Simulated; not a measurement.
System: AlH2, charge 0, multiplicity 2. 
Structure (B3LYP-D3(BJ)/def2-TZVP minimum search):
```
Al
H 1 1.5996
H 1 1.5996 2 117.93
```
Charge 0, spin multiplicity 2.

Basis-set convergence of Hartree-Fock and CCSD correlation energies (hartree) with the program. Correlated levels leave the core frozen unless marked. UHF or UKS for open shells. Spin-orbit coupling is left out. Non-relativistic.

```tsv
basis	functions	E(HF)	E(corr, CCSD)
aug-cc-pV(D+d)Z	50	-243.02978	-0.07878
aug-cc-pV(T+d)Z	101	-243.03787	-0.08794
aug-cc-pV(Q+d)Z	181	-243.04023	-0.09040
```

Extrapolating the two largest sets (X = 3 and 4) as X^-3: E(corr) = (64·(-0.09040) - 27·(-0.08794))/37 = -0.0922 Eh, an estimate of the basis-set limit. The largest set recovers 98.1 % of it, the smallest 85.4 %.
